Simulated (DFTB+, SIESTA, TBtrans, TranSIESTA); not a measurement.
## Green-function transport: furandithiolate between two Au chains (relaxed at zero bias, lead layers held)

A study of how the conductance of furandithiolate between two Au chains (relaxed at zero bias, lead layers held) changes with the level of theory. The current runs along the third cell vector; the first and last atoms are layers of the leads.

Calculated with SIESTA 5.4.2, TranSIESTA 5.4.2, TBtrans 5.4.2, DFTB+ 25.1 and DFTB+ 25.1, with a numpy script; PBE, numerical atomic orbitals (DZP), PseudoDojo norm-conserving files converted to PSML; other levels are named step by step, in the first sound run; inputs show where later runs differ.

## Step 1: Set-up

The cell holds 19 atoms: 10 Au, 2 S, 4 C, 2 H and 1 O. Cell: a = 13.900 Å, b = 9.000 Å, c = 32.362 Å, α = 90.0°, β = 90.0°, γ = 90.0°. Regions: left electrode layer, 3 atoms (3 Au); scattering region, 13 atoms (4 Au, 2 S, 4 C, 2 H and 1 O); right electrode layer, 3 atoms (3 Au). Vacuum lies along a and b. The structure's axis is c.

## Step 2: Relaxing the channel

The cell was put together by a script, and a conductance hangs on how the channel binds, so the channel relaxes first, in a cell of fixed length. The input lists the atoms that are held; the electrode layers are among them, since they must match the electrode run.

The input, RELAX.fdf:

```
SystemLabel RELAX
NumberOfAtoms 19
NumberOfSpecies 5
%block ChemicalSpeciesLabel
  1 79 Au
  2 16 S
  3 6 C
  4 1 H
  5 8 O
%endblock ChemicalSpeciesLabel
LatticeConstant 1.0 Ang
%block LatticeVectors
  13.900199 0.000000 0.000000
  0.000000 9.000000 0.000000
  0.000000 0.000000 32.362232
%endblock LatticeVectors
AtomicCoordinatesFormat Ang
%block AtomicCoordinatesAndAtomicSpecies
  6.950100 4.500000 1.300000 1
  6.950100 4.500000 3.900000 1
  6.950100 4.500000 6.500000 1
  6.950100 4.500000 9.100000 1
  6.950100 4.500000 11.700000 1
  8.581335 4.500016 13.391618 2
  8.544209 4.500015 15.128704 3
  10.650199 4.500013 15.748762 4
  7.371445 4.500012 15.822401 5
  9.601721 4.500012 16.012618 3
  7.670488 4.500004 17.153262 3
  9.040851 4.500000 17.313844 3
  9.575555 4.499993 18.253147 4
  6.427501 4.500006 18.371077 2
  6.950100 4.500000 20.662232 1
  6.950100 4.500000 23.262232 1
  6.950100 4.500000 25.862232 1
  6.950100 4.500000 28.462232 1
  6.950100 4.500000 31.062232 1
%endblock AtomicCoordinatesAndAtomicSpecies
XC.Functional GGA
XC.Authors PBE
PAO.BasisSize DZP
PAO.EnergyShift 0.01 Ry
PAO.SplitNorm 0.15
Mesh.Cutoff 300 Ry
ElectronicTemperature 800 K
Spin non-polarized
MaxSCFIterations 100
SCF.MustConverge false
SCF.DM.Tolerance 0.0002
SCF.H.Tolerance 0.002 eV
SCF.Mixer.Method Pulay
SCF.Mixer.Weight 0.1
SCF.Mixer.History 10
WriteMullikenPop 1
%block kgrid.MonkhorstPack
  1 0 0 0.0
  0 1 0 0.0
  0 0 3 0.0
%endblock kgrid.MonkhorstPack
MD.TypeOfRun Broyden
MD.Steps 40
MD.MaxForceTol 0.05 eV/Ang
MD.MaxDispl 0.15 Ang
Geometry.Must.Converge false
WriteForces true
WriteMDXmol true
%block Geometry.Constraints
  atom [1 -- 3]
  atom [17 -- 19]
%endblock Geometry.Constraints
```

Run with:

```
$ OMP_NUM_THREADS=1 mpirun -n 2 siesta RELAX.fdf > relax.out
```

What it wrote:

```text
[set-up: chosen lines alone; mixer, timer, moment and ruler lines and repeats of a warning are left out throughout]
                           *  WELCOME TO SIESTA  *
reinit: Reading from file RELAX.fdf
reinit: System Label: RELAX
Semicore shell(s) with  8 electrons included in the valence for Au
%block PAO.Basis                 # Define Basis set
# WARNING: This information might be incomplete!
Au                    5                    # Species label, number of l-shells
 n=5   0   1                         # n, l, Nzeta
   2.437
   1.000
 n=6   0   2                         # n, l, Nzeta
   6.130      4.444
   1.000      1.000
 n=5   1   1                         # n, l, Nzeta
   2.867
   1.000
 n=6   1   1                         # n, l, Nzeta
   6.130
   1.000
 n=5   2   2                         # n, l, Nzeta
   4.668      3.122
   1.000      1.000
S                     2                    # Species label, number of l-shells
 n=3   0   2                         # n, l, Nzeta
   4.449      3.085
   1.000      1.000
 n=3   1   2 P   1                   # n, l, Nzeta, Polarization, NzetaPol
   5.501      3.851
   1.000      1.000
C                     2                    # Species label, number of l-shells
 n=2   0   2                         # n, l, Nzeta
   4.484      3.048
   1.000      1.000
 n=2   1   2 P   1                   # n, l, Nzeta, Polarization, NzetaPol
   5.436      3.692
   1.000      1.000
H                     1                    # Species label, number of l-shells
 n=1   0   2 P   1                   # n, l, Nzeta, Polarization, NzetaPol
   5.233      3.529
   1.000      1.000
O                     2                    # Species label, number of l-shells
 n=2   0   2                         # n, l, Nzeta
   3.532      2.299
   1.000      1.000
 n=2   1   2 P   1                   # n, l, Nzeta, Polarization, NzetaPol
   4.300      2.782
   1.000      1.000
%endblock PAO.Basis
siesta: System type = chain
initatomlists: Number of atoms, orbitals, and projectors:     19   291   341
redata: Spin configuration                          = none
redata: Mesh Cutoff                                 =   300.0000 Ry
redata: Max. number of SCF Iter                     =      100
Total number of electrons:   226.000000
siesta: k-grid: Number of k-points = 2
  [ 1 -- 3 ]
  [ 17 -- 19 ]
                        Begin Broyden opt. move =      0
Attempting to read DM from file... Failed...
InitMesh: MESH = 150 x 96 x 360 = 5184000
InitMesh: Mesh cutoff (required, used) =   300.000   314.456 Ry
[...]
iscf     Eharris(eV)        E_KS(eV)     FreeEng(eV)     dDmax    Ef(eV) dHmax(eV)
   scf:    1   -41661.283198   -41903.315605   -41903.562185  2.880590 -1.462887 31.451195
   scf:    2   -41919.987325   -41962.257685   -41962.523985  0.841956 -2.849315 39.054939
   scf:    3   -41900.332373   -41979.455236   -41979.610549  0.738327 -3.331785 28.935237
   scf:    4   -41979.305657   -42008.919606   -42009.189239  0.635724 -4.194347 13.441437
   scf:    5   -42011.334335   -42013.950637   -42014.168452  0.357433 -4.429216 10.412841
   scf:    6   -42015.178341   -42017.320823   -42017.602636  0.156848 -4.393821  9.403685
   scf:    7   -41984.341430   -42009.601296   -42009.928897  0.607708 -4.769695 11.729942
   scf:    8   -42006.612336   -42019.921438   -42019.984176  0.506539 -4.942731  5.359538
   scf:    9   -42021.470420   -42020.745292   -42020.829159  0.044647 -4.942522  3.994287
   scf:   10   -41997.399410   -42015.724831   -42016.065146  0.403728 -4.961367  8.345401
   scf:   11   -42023.789281   -42020.606603   -42020.904685  0.140855 -4.970785  4.224581
   scf:   12   -42020.405425   -42020.524325   -42020.823524  0.027899 -4.966894  4.074970
[... 166 or more further cycles, with the geometry moves between them ...]
   scf:    3   -42022.607961   -42022.526690   -42022.733292  0.080483 -4.884775  0.013541
   scf:    4   -42022.526260   -42022.526483   -42022.733310  0.000575 -4.884740  0.007391
   scf:    5   -42022.526408   -42022.526447   -42022.733315  0.000351 -4.884726  0.004051
   scf:    6   -42022.526328   -42022.526388   -42022.733317  0.000093 -4.884712  0.002074
   scf:    7   -42022.526389   -42022.526389   -42022.733318  0.000095 -4.884721  0.001222
SCF Convergence by DM+H criterion
max |DM_out - DM_in|         :     0.0000947588
max |H_out - H_in|      (eV) :     0.0012219191
SCF cycle converged after 7 iterations
[...]
siesta: E_KS(eV) =           -42022.5264
[...]
Max    0.051856    constrained
[...]
Begin Broyden opt. move =     30
[...]
InitMesh: MESH = 150 x 96 x 360 = 5184000
InitMesh: Mesh cutoff (required, used) =   300.000   314.456 Ry
[...]
iscf     Eharris(eV)        E_KS(eV)     FreeEng(eV)     dDmax    Ef(eV) dHmax(eV)
   scf:    1   -42022.549880   -42022.527523   -42022.734191  0.003318 -4.885670  0.048046
   scf:    2   -42022.453989   -42022.503210   -42022.711874  0.026021 -4.878770  0.540231
   scf:    3   -42022.532490   -42022.528725   -42022.734380  0.023419 -4.885043  0.030848
   scf:    4   -42022.527225   -42022.528016   -42022.734465  0.000861 -4.885019  0.004093
   scf:    5   -42022.527923   -42022.527970   -42022.734467  0.000279 -4.884997  0.002375
   scf:    6   -42022.527975   -42022.527973   -42022.734468  0.000097 -4.884992  0.002510
   scf:    7   -42022.528003   -42022.527988   -42022.734468  0.000104 -4.884987  0.001274
SCF Convergence by DM+H criterion
max |DM_out - DM_in|         :     0.0001038746
max |H_out - H_in|      (eV) :     0.0012739611
SCF cycle converged after 7 iterations
[...]
siesta: E_KS(eV) =           -42022.5280
[...]
Max    0.048060    constrained
[...]
outcoor: Relaxed atomic coordinates (Ang):
[...]
siesta: Final energy (eV):
siesta:  Band Struct. =   -6925.576871
siesta:       Kinetic =   12621.300551
siesta:       Hartree =   36623.714177
siesta:         Edftu =       0.000000
siesta:       Eso     =       0.000000
siesta:    Ext. field =       0.000000
siesta:         Exch. =   -7174.576803
siesta:         Corr. =    -445.182487
siesta:     Bulk bias =       0.000000
siesta:   Exch.-corr. =   -7619.759290
siesta:  Ion-electron =  -87146.895661
siesta:       Ion-ion =    3499.112235
siesta:       Ekinion =       0.000000
siesta: D3 dispersion =       0.000000
siesta:         Total =  -42022.527988
siesta:         Fermi =      -4.884987
siesta: Atomic forces (eV/Ang):
siesta:      1    0.012391    0.000001   -0.195262
siesta:      2   -0.012441    0.000000    0.210097
siesta:      3   -0.058513   -0.000003   -0.053233
siesta:      4    0.020497   -0.000003   -0.008532
siesta:      5    0.036556   -0.000006   -0.011377
siesta:      6    0.012097    0.000010    0.012358
siesta:      7    0.015920   -0.000007    0.017440
siesta:      8    0.012413    0.000001    0.045990
siesta:      9    0.003288   -0.000002    0.009952
siesta:     10   -0.007123   -0.000006    0.047150
siesta:     11   -0.014977   -0.000006    0.015867
siesta:     12   -0.018448    0.000008    0.012805
siesta:     13   -0.027414   -0.000001    0.048060
siesta:     14   -0.028128    0.000000    0.007620
siesta:     15    0.029437    0.000001   -0.001002
siesta:     16   -0.022975    0.000001   -0.000409
siesta:     17    0.046062   -0.000001   -0.137171
siesta:     18    0.008862   -0.000001   -0.233242
siesta:     19   -0.006380    0.000000    0.201742
siesta: ----------------------------------------
siesta:    Tot    0.001124   -0.000012   -0.011148
[...]
WARNING: BASIS_ENTHALPY and BASIS_HARRIS_ENTHALPY files are deprecated. They will be removed in future releases.
[...]
Mulliken Atomic Populations:
Atom #   charge [q] valence [e]  Species
     1    -0.003525   19.003525  Au
     2    -0.027412   19.027412  Au
     3     0.026207   18.973793  Au
     4    -0.113691   19.113691  Au
     5     0.030575   18.969425  Au
     6     0.020607    5.979393  S
     7    -0.020787    4.020787  C
     8    -0.217593    1.217593  H
     9     0.155334    5.844666  O
    10     0.226964    3.773036  C
    11     0.021380    3.978620  C
    12     0.225325    3.774675  C
    13    -0.218509    1.218509  H
    14     0.009220    5.990780  S
    15     0.007852   18.992148  Au
    16    -0.116231   19.116231  Au
    17     0.028668   18.971332  Au
    18    -0.029153   19.029153  Au
    19    -0.005230   19.005230  Au
--------------------
 Total     0.000000
[...]
Job completed
Job completed
```

Wall time 18 min (2 MPI ranks of Intel Xeon Platinum 8259CL at 2.50GHz (Skylake/Cascade Lake), shared host); peak memory 1.2 GiB.

Relaxation path (22 of 30):

```tsv
step	energy less that of the first step (eV)
1	0.0000
2	-0.1890
4	-0.2924
5	-0.3123
7	-0.3530
8	-0.3686
9	-0.3778
11	-0.3866
12	-0.3885
13	-0.3922
15	-0.3966
16	-0.3999
18	-0.4005
19	-0.3976
20	-0.3989
22	-0.3946
23	-0.3914
24	-0.3932
26	-0.3971
27	-0.3964
29	-0.3973
30	-0.3991
```

The atoms that moved most (Å):

```tsv
atom	dx	dy	dz	length
Au5	0.220	0.000	0.008	0.220
O9	-0.103	0.000	0.045	0.113
C7	-0.112	0.000	-0.003	0.112
Au15	0.075	0.000	-0.076	0.107
S6	0.070	0.000	0.055	0.089
C11	-0.043	0.000	0.073	0.085
H8	-0.043	0.000	-0.071	0.083
Au16	0.033	0.000	-0.074	0.081
```

The relaxed structure:

```xyz
19
Lattice="13.9002 0.0000 0.0000 0.0000 9.0000 0.0000 0.0000 0.0000 32.3622" Properties=species:S:1:pos:R:3
Au    6.9501    4.5000    1.3000
Au    6.9501    4.5000    3.9000
Au    6.9501    4.5000    6.5000
Au    6.9774    4.5000    9.1347
Au    7.1697    4.5000   11.7082
S     8.6511    4.5000   13.4463
C     8.4318    4.5000   15.1262
H    10.6067    4.5000   15.6778
O     7.2680    4.5000   15.8672
C     9.5578    4.5000   16.0229
C     7.6279    4.5000   17.2267
C     9.0573    4.5000   17.3248
H     9.6113    4.5000   18.2798
S     6.3750    4.5000   18.3660
Au    7.0250    4.5000   20.5864
Au    6.9834    4.5000   23.1881
Au    6.9501    4.5000   25.8622
Au    6.9501    4.5000   28.4622
Au    6.9501    4.5000   31.0622
```

Numbers from this step:

```yaml
free_energy: -42022.7345 eV
fermi_energy: -4.885 eV
orbitals: 291
largest_force_component_on_a_free_atom: 0.04806 eV/Å
geometry_steps: 31
```

The path lists 30 of the run's 31 geometries; the energy of the last one is missing from the table. From the first geometry to the last the energy changes by -0.401 eV.

## Step 3: Bulk run of the lead

This step: PBE, numerical atomic orbitals (DZP), PseudoDojo norm-conserving files converted to PSML; periodic bulk run (SIESTA 5.4.2).

System of this step: principal layer of the lead. The cell holds 3 atoms: 3 Au. Its edges and angles: a = 13.900 Å, b = 9.000 Å, c = 7.800 Å, α = 90.0°, β = 90.0°, γ = 90.0°. Vacuum lies along a and b. The structure's axis is c.

The half-infinite leads enter through self-energies, which come from the Hamiltonian of one bulk principal layer. This run also gives the lead's Fermi level, to which the junction is matched.

The input, ELEC.fdf:

```
SystemLabel ELEC
NumberOfAtoms 3
NumberOfSpecies 5
%block ChemicalSpeciesLabel
  1 79 Au
  2 16 S
  3 6 C
  4 1 H
  5 8 O
%endblock ChemicalSpeciesLabel
LatticeConstant 1.0 Ang
%block LatticeVectors
  13.900199 0.000000 0.000000
  0.000000 9.000000 0.000000
  0.000000 0.000000 7.800000
%endblock LatticeVectors
AtomicCoordinatesFormat Ang
%block AtomicCoordinatesAndAtomicSpecies
  6.950100 4.500000 1.300000 1
  6.950100 4.500000 3.900000 1
  6.950100 4.500000 6.500000 1
%endblock AtomicCoordinatesAndAtomicSpecies
XC.Functional GGA
XC.Authors PBE
PAO.BasisSize DZP
PAO.EnergyShift 0.01 Ry
PAO.SplitNorm 0.15
Mesh.Cutoff 300 Ry
ElectronicTemperature 300 K
Spin non-polarized
MaxSCFIterations 200
SCF.MustConverge true
SCF.DM.Tolerance 0.0001
SCF.H.Tolerance 0.001 eV
SCF.Mixer.Method Pulay
SCF.Mixer.Weight 0.1
SCF.Mixer.History 10
WriteMullikenPop 1
%block kgrid.MonkhorstPack
  1 0 0 0.0
  0 1 0 0.0
  0 0 40 0.0
%endblock kgrid.MonkhorstPack
Diag.ParallelOverK true
TS.HS.Save true
TS.DE.Save true
```

Run with:

```
$ OMP_NUM_THREADS=1 mpirun -n 2 siesta ELEC.fdf > dzp.lead.out
```

What it wrote:

```text
[set-up: chosen lines alone; mixer, timer, moment and ruler lines and repeats of a warning are left out throughout]
                           *  WELCOME TO SIESTA  *
reinit: Reading from file ELEC.fdf
reinit: System Label: ELEC
Semicore shell(s) with  8 electrons included in the valence for Au
%block PAO.Basis                 # Define Basis set
# WARNING: This information might be incomplete!
Au                    5                    # Species label, number of l-shells
 n=5   0   1                         # n, l, Nzeta
   2.437
   1.000
 n=6   0   2                         # n, l, Nzeta
   6.130      4.444
   1.000      1.000
 n=5   1   1                         # n, l, Nzeta
   2.867
   1.000
 n=6   1   1                         # n, l, Nzeta
   6.130
   1.000
 n=5   2   2                         # n, l, Nzeta
   4.668      3.122
   1.000      1.000
S                     2                    # Species label, number of l-shells
 n=3   0   2                         # n, l, Nzeta
   4.449      3.085
   1.000      1.000
 n=3   1   2 P   1                   # n, l, Nzeta, Polarization, NzetaPol
   5.501      3.851
   1.000      1.000
C                     2                    # Species label, number of l-shells
 n=2   0   2                         # n, l, Nzeta
   4.484      3.048
   1.000      1.000
 n=2   1   2 P   1                   # n, l, Nzeta, Polarization, NzetaPol
   5.436      3.692
   1.000      1.000
H                     1                    # Species label, number of l-shells
 n=1   0   2 P   1                   # n, l, Nzeta, Polarization, NzetaPol
   5.233      3.529
   1.000      1.000
O                     2                    # Species label, number of l-shells
 n=2   0   2                         # n, l, Nzeta
   3.532      2.299
   1.000      1.000
 n=2   1   2 P   1                   # n, l, Nzeta, Polarization, NzetaPol
   4.300      2.782
   1.000      1.000
%endblock PAO.Basis
siesta: System type = chain
initatomlists: Number of atoms, orbitals, and projectors:      3    57    75
redata: Spin configuration                          = none
redata: Mesh Cutoff                                 =   300.0000 Ry
redata: Max. number of SCF Iter                     =      200
Total number of electrons:    57.000000
siesta: k-grid: Number of k-points = 21
Attempting to read DM from file... Failed...
InitMesh: MESH = 150 x 96 x 90 = 1296000
InitMesh: Mesh cutoff (required, used) =   300.000   314.456 Ry
[...]
iscf     Eharris(eV)        E_KS(eV)     FreeEng(eV)     dDmax    Ef(eV) dHmax(eV)
   scf:    1   -12036.652019   -12069.793196   -12069.800703  2.848556 -1.172451 18.845544
   scf:    2   -12085.591089   -12078.173937   -12078.185371  0.502003 -2.390413 13.348956
   scf:    3   -12088.146064   -12086.633420   -12086.642028  1.531363 -5.413709  0.913390
   scf:    4   -12086.679812   -12086.686868   -12086.702738  0.134719 -5.181034  0.360788
   scf:    5   -12086.693271   -12086.691304   -12086.706680  0.034735 -5.297337  0.046190
   scf:    6   -12086.691256   -12086.691280   -12086.706681  0.000454 -5.300451  0.051793
   scf:    7   -12086.690862   -12086.691157   -12086.706849  0.008827 -5.289626  0.012875
   scf:    8   -12086.691238   -12086.691199   -12086.706857  0.001260 -5.292140  0.003439
mix: Pulay -- inversion failed, > SVD [rank/size] 4 / 7
   scf:    9   -12086.691209   -12086.691204   -12086.706857  0.000141 -5.292386  0.002235
   scf:   10   -12086.691206   -12086.691205   -12086.706857  0.000036 -5.292447  0.001972
   scf:   11   -12086.691207   -12086.691206   -12086.706857  0.000035 -5.292506  0.001711
   scf:   12   -12086.691213   -12086.691210   -12086.706857  0.000110 -5.292656  0.000901
   scf:   13   -12086.691216   -12086.691213   -12086.706857  0.000118 -5.292894  0.000010
   scf:   14   -12086.691213   -12086.691213   -12086.706857  0.000000 -5.292893  0.000007
SCF Convergence by DM+H criterion
max |DM_out - DM_in|         :     0.0000003464
max |H_out - H_in|      (eV) :     0.0000069545
SCF cycle converged after 14 iterations
[...]
siesta: E_KS(eV) =           -12086.6912
[...]
Max    0.000001    constrained
[...]
siesta: Final energy (eV):
siesta:  Band Struct. =   -1939.642528
siesta:       Kinetic =    3495.394797
siesta:       Hartree =   10191.491621
siesta:         Edftu =       0.000000
siesta:       Eso     =       0.000000
siesta:    Ext. field =       0.000000
siesta:         Exch. =   -2005.525068
siesta:         Corr. =    -120.420152
siesta:     Bulk bias =       0.000000
siesta:   Exch.-corr. =   -2125.945220
siesta:  Ion-electron =  -24293.259022
siesta:       Ion-ion =     645.626610
siesta:       Ekinion =       0.000000
siesta: D3 dispersion =       0.000000
siesta:         Total =  -12086.691213
siesta:         Fermi =      -5.292893
[...]
WARNING: BASIS_ENTHALPY and BASIS_HARRIS_ENTHALPY files are deprecated. They will be removed in future releases.
[...]
Mulliken Atomic Populations:
Atom #   charge [q] valence [e]  Species
     1    -0.000000   19.000000  Au
     2     0.000000   19.000000  Au
     3     0.000000   19.000000  Au
--------------------
 Total     0.000000
[...]
Job completed
Job completed
```

Elapsed: 24 s, on 2 MPI ranks; peak memory 0.57 GiB.

This step gave:

```yaml
free_energy: -12086.7069 eV
fermi_energy: -5.293 eV
orbitals: 57
largest_coupling_past_the_next_principal_layer: 0 eV
```

SIESTA lists orbital radii in bohr. The longest on the lead's atoms, 6.13 bohr, is 3.24 Å, so two such orbitals overlap up to 6.49 Å; the nearest atoms of layers two apart are 10.40 Å apart. The projectors of the pseudopotentials let the Hamiltonian reach a little farther than the overlap.

The open system couples each principal layer to its neighbours alone. The stored Hamiltonian has no element past the next layer.

(Continued in part 2 of 6.)

[Logs are printed without paths, hosts, clocks, repeated set-up lines and the standing remarks that a program may print on its own settings, such as how far it seeks lower states.]

[Hosts, paths, dates, database ids (printed as entryN), source tags and the programs' standing remarks are cut or masked in the printed files.]

[The hand estimate by Mott's formula is printed only where it lies within 25 % of the full integral.]
